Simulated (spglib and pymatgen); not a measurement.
```
CELL_PARAMETERS angstrom
      5.15506     0.00000     0.00000
     -2.57753     4.46441     0.00000
      0.00000     0.00000     4.12288
ATOMIC_POSITIONS crystal
  Eu 0.66667 0.33333 0.00000
  Cu 0.33333 0.66667 0.00000
  Cu 0.65842 0.82921 0.50000
  Cu 0.17079 0.34158 0.50000
  Cu 0.17079 0.82921 0.50000
  Pd 0.00000 0.00000 0.00000
```

Q: Compute the reciprocal basis b1, b2, b3 (a_i·b_j = 2π δ_ij).

A: rows in 1/Å:
```
1.2188  0.7037  0.0000
0.0000  1.4074  0.0000
0.0000  0.0000  1.5240
```

Zone volume 2.614 Å⁻³.

Q: Reduce the Γ-centred 6×6×6 Monkhorst–Pack mesh by symmetry and time reversal: how many points are left?

A: 28 of 216.

The structure is the DFT-relaxed one (GGA, GGA+U or r2SCAN) of Materials Project entry mp-1225153. By spglib and pymatgen, symprec 0.01 Å.
